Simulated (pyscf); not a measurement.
7 gas-phase steps of one pattern: four-centre exchange on the singlet surface, Br–H + Ge–S or Cl–H + Ge–S or Cl–H + Ge–Se or Cl–H + S–Si or F–H + S–Si or H–I + S–Si broken and Br–Ge + H–S or Cl–Ge + H–S or Cl–Ge + H–Se or Cl–Si + H–S or F–Si + H–S or H–S + I–Si formed. Structures and frequencies: ωB97X-D3(BJ)/def2-SVP in PySCF. Electronic energies in eV, from the separated reactants; ΔE‡ at ωB97M-D3(BJ)/def2-TZVP, beside the barrier at PBE/def2-TZVP on the same structures. Rows were drawn at random from the steps of this pattern with a verified saddle, stable references and no exit in the data more than 5 kcal/mol lower.

```
row                                             step  ΔE‡(PBE)   ΔE‡
---  -----------------------------------------------  --------  ----
1                H₃Si–S–SiH₃ + HF → F–SiH₃ + H₃Si–SH      0.77     ?
2    HS–Si(Cl)(Cl)–Cl + HCl → H₂S + Cl–Si(Cl)(Cl)–Cl      1.09  1.41
3              H₃Si–S–SiH₃ + HCl → H₃Si–Cl + H₃Si–SH      0.93  1.10
4              H₃Ge–S–GeH₃ + HBr → H₃Ge–Br + HS–GeH₃      0.76  0.89
5        H₂N–SiH(NH₂)–SH + HI → H₂N–SiH(NH₂)–I + H₂S      0.43  0.57
6                   H₃Ge–SeH + HCl -> H₂Se + Cl–GeH₃      1.04  1.34
7    HS–Ge(Cl)(Cl)–Cl + HCl → H₂S + Cl–Ge(Cl)(Cl)–Cl      0.93  1.26
```

Fit ΔE‡ = a + b·ΔE‡(PBE) to the other rows and predict row 1.

Over the 6 complete rows the means are +0.86 (ΔE‡(PBE)) and 1.09 (ΔE‡); least squares gives b = 1.29 and a = -0.02 eV, with residuals of 0.06 eV (root mean square; largest 0.08, row 7). For row 1: -0.02 + 1.29 × (+0.77) = 0.97 eV. The computed barrier is 1.01 eV, 0.04 over the line. The line follows the complete rows closely. Each barrier is that of the saddle found. Elements up to Kr have no core potential and no relativistic terms here. Elements past Kr carry the def2 core potentials, without spin-orbit coupling.
